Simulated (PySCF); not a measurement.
Stepwise substitution at one centre (Al H-SiH3). Isolated molecules, 0 K electronic values unless said otherwise. Strings in code marks are SMILES.

The HOMO from two functionals at the same geometries (B3LYP-D3(BJ)/def2-TZVP), both in PySCF: PBE-D3(BJ)/def2-TZVP and B3LYP-D3(BJ)/def2-TZVP. B3LYP has the VWN-RPA correlation part, as in Gaussian. 

| species | PBE-D3(BJ)/def2-TZVP (eV) |
|---|---|
| 0 of 3 H replaced by SiH3 (`[AlH3]`) | -7.31 |
| 1 of 3 H replaced by SiH3 (`[AlH2][SiH3]`) | -6.54 |
| 2 of 3 H replaced by SiH3 (`[AlH]([SiH3])[SiH3]`) | -6.29 |
| 3 of 3 H replaced by SiH3 | -6.31 |

Q: What does B3LYP-D3(BJ)/def2-TZVP give for each?

A: 
- 0 of 3 H replaced by SiH3 (`[AlH3]`): -8.40
- 1 of 3 H replaced by SiH3 (`[AlH2][SiH3]`): -7.42
- 2 of 3 H replaced by SiH3 (`[AlH]([SiH3])[SiH3]`): -7.09
- 3 of 3 H replaced by SiH3: -7.12
Over these rows, drawn at random from the members with no instability flagged (it was tested for open shells, ions and some series alone), PBE minus B3LYP-D3(BJ): mean +0.90 eV, from +0.81 eV to +1.10 eV.
